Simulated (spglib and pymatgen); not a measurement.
Space group I-42m (No. 121); a = 5.664 Å, b = 5.664 Å, c = 11.258 Å, α = 90.00°, β = 90.00°, γ = 90.00°

| atom | site | symmetry | x | y | z |
|---|---|---|---|---|---|
| Cu | 4d | -4.. | 0.0000 | 0.5000 | 0.2500 |
| Cu | 2b | -42m | 0.0000 | 0.0000 | 0.5000 |
| Sb | 2a | -42m | 0.0000 | 0.0000 | 0.0000 |
| Se | 8i | ..m | 0.2343 | 0.2343 | 0.3663 |

Which lines does a powder of this crystal give with Cu Kα1 radiation (λ = 1.54056 Å)?

Simulated powder pattern, Cu Kα1, λ = 1.54056 Å (kinematic, ideal powder, no thermal factors, no anomalous dispersion; the 30 strongest lines at most, above 1 %, up to 2θ = 90°):

```
2θ (°)  d (Å)  I/Imax (%)    hkl
------  -----  ----------  -----
17.51   5.060         1.3  (101)
22.18   4.005         1.2  (110)
27.30   3.263         100  (112)
28.51   3.128         2.5  (103)
35.45   2.530         1.8  (202)
36.32   2.471         3.3  (211)
39.08   2.303         1.3  (114)
45.24   2.003          24  (220)
45.39   1.996          48  (204)
48.87   1.862         1.3  (301)
53.65   1.707          28  (312)
53.92   1.699          14  (116)
64.22   1.449         1.5  (323)
65.91   1.416         7.2  (400)
66.38   1.407         3.5  (008)
72.73   1.299         5.3  (332)
72.96   1.296          10  (316)
83.66   1.155          14  (424)
83.98   1.151         6.9  (228)
89.95   1.090         5.9  (512)
```

Structure: Materials Project mp-9814, relaxed with DFT. By spglib and pymatgen, symprec 0.01 Å.
